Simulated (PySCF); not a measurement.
All values below come from TPSSh-D3(BJ)/def2-TZVP // CAM-B3LYP-D3(BJ)/def2-TZVP (PySCF). All species are isolated molecules in the gas phase. One relaxed conformer stands for a flexible species; it need not be the lowest. 

Reference species (SMILES): `BB1BC1` (neutral, multiplicity 1).

```yaml
HOMO: -6.70 eV
HOMO–LUMO gap: 4.38 eV
```

Changed species: `B(B=C)B`.

What does the change do to the HOMO and HOMO–LUMO gap?

the HOMO increases by 0.25 eV, to -6.45 eV; the HOMO–LUMO gap falls by 0.51 eV, to 3.87 eV.
